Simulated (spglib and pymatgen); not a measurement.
Simulated powder pattern, Cu Kα, λ = 1.54184 Å (kinematic, ideal powder, no thermal factors, no anomalous dispersion; the 14 strongest lines at most, above 1 %, up to 2θ = 90°):

| 2θ (°) | I/Imax (%) |
|---|---|
| 14.04 | 97 |
| 24.82 | 53 |
| 28.30 | 53 |
| 28.55 | 100 |
| 28.71 | 97 |
| 35.29 | 32 |
| 35.50 | 27 |
| 37.86 | 41 |
| 38.12 | 44 |
| 38.35 | 42 |
| 50.14 | 27 |
| 50.46 | 24 |
| 50.92 | 33 |
| 59.46 | 28 |

Q: Which structure gives this pattern?
A. AlTlF4, C2/c (No. 15), a = 13.5586 Å, b = 5.0579 Å, c = 5.0871 Å, α = γ = 90.00°, β = 111.49°
B. AlTlF4, I4/mcm (No. 140), a = b = 5.0773 Å, c = 12.7020 Å, α = β = γ = 90.00°
C. TiTl2F6, P-3m1 (No. 164), a = b = 5.9191 Å, c = 4.7642 Å, α = β = 90.00°, γ = 120.00°
D. Tl2SnF6, P-3m1 (No. 164), a = b = 6.0064 Å, c = 4.8076 Å, α = β = 90.00°, γ = 120.00°

A: A, AlTlF4, C2/c (No. 15), a = 13.5586 Å, b = 5.0579 Å, c = 5.0871 Å, α = γ = 90.00°, β = 111.49°

Other candidates: Tl2SnF6, DFT-relaxed, Materials Project mp-10401; AlTlF4, DFT-relaxed, Materials Project mp-557233; TiTl2F6, DFT-relaxed, Materials Project mp-10402.

Structure: Materials Project mp-3751, relaxed with DFT. (spglib and pymatgen; tolerance 0.01 Å.)
